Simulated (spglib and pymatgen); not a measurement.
```cif
data_Co8La8O20
_chemical_formula_sum 'La8 Co8 O20'
_space_group_name_H-M_alt 'Pnma'
_space_group_IT_number 62
_space_group_name_Hall '-P 2ac 2n'
_cell_length_a 5.45842
_cell_length_b 15.79231
_cell_length_c 5.84659
_cell_angle_alpha 90.000
_cell_angle_beta 90.000
_cell_angle_gamma 90.000
loop_
_space_group_symop_operation_xyz
  'x, y, z'
  '-x, -y, -z'
  '-x+1/2, -y, z+1/2'
  'x+1/2, y, -z+1/2'
  'x+1/2, -y+1/2, -z+1/2'
  '-x+1/2, y+1/2, z+1/2'
  '-x, y+1/2, -z'
  'x, -y+1/2, z'
loop_
_atom_site_label
_atom_site_type_symbol
_atom_site_symmetry_multiplicity
_atom_site_Wyckoff_symbol
_atom_site_fract_x
_atom_site_fract_y
_atom_site_fract_z
_atom_site_occupancy
La1 La 8 d 0.49953 0.11025 0.02298 1
Co1 Co 4 a 0.00000 0.00000 0.00000 1
Co2 Co 4 c 0.04625 0.75000 0.06134 1
O1 O 8 d 0.24468 0.51801 0.25457 1
O2 O 8 d 0.02004 0.14108 0.08506 1
O3 O 4 c 0.07657 0.25000 0.61609 1
```

Treat the ions as point charges La +3, Co +2, O -2: what are the Madelung potentials and the lattice sum per formula unit?

Ewald energy -240.34 eV per La2Co2O5 (-23189 kJ/mol). Potentials: La (8d) -27.57 V, Co (4a) -26.64 V, Co (4c) -24.94 V, O (8d at 0.245, 0.518, 0.255) 21.02 V, O (8d at 0.020, 0.141, 0.085) 20.87 V, O (4c) 22.24 V (zero of potential: the cell average). This is the point-charge term alone, without repulsion, polarisation or covalency.

Coordinates from mp-505669 of the Materials Project (computed, not measured). Worked out with spglib and pymatgen to 0.01 Å.
